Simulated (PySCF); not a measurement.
Gas-phase reaction: AlCl + 2 F → AlClF2

Method: PySCF energies plus ideal-gas RRHO corrections (1 bar). Table values come from the NASA 1993 polynomials. After a fit of one offset per element over all species, the range-separated, M06-2X, PBE0/def2-QZVP and CCSD(T)/def2-TZVPP enthalpies, where run, lie to one side of the table for AlCl (-22 kJ/mol): a fault of the table's entry, another state or a shared error of the levels is possible; this was not checked at source. † marks an energy on the PBE0/def2-TZVP geometry and frequencies. Open shells (unrestricted): F (multiplicity 2, electronic degeneracy 6); the rest are closed-shell singlets. Spin-orbit splitting is ignored; it lowers the true energy and changes the entropy of F. B3LYP is the form with VWN-RPA correlation. The harmonic model lacks anharmonicity and excited electronic states, which grow with temperature; levels with a mode under 35 cm⁻¹ are left out. The table's entry may be an old estimate for AlCl, AlClF2 (not checked at source).

```json
[
 {"level": "table", "ΔH°(298 K), kJ": "-1106.5", "minus table": "-", "ΔG°(2500 K), kJ": "-474.2"},
 {"level": "B3LYP/def2-TZVP†", "ΔH°(298 K), kJ": "-1069.0", "minus table": "37.5", "ΔG°(2500 K), kJ": "-437.2"},
 {"level": "HF/def2-TZVP†", "ΔH°(298 K), kJ": "-836.1", "minus table": "270.4", "ΔG°(2500 K), kJ": "-204.3"},
 {"level": "PBE0/def2-SVP†", "ΔH°(298 K), kJ": "-1053.7", "minus table": "52.8", "ΔG°(2500 K), kJ": "-421.9"},
 {"level": "ωB97M-V/def2-TZVP†", "ΔH°(298 K), kJ": "-1081.3", "minus table": "25.2", "ΔG°(2500 K), kJ": "-449.5"},
 {"level": "ωB97X-V/def2-TZVP†", "ΔH°(298 K), kJ": "-1094.3", "minus table": "12.2", "ΔG°(2500 K), kJ": "-462.5"}
]
```
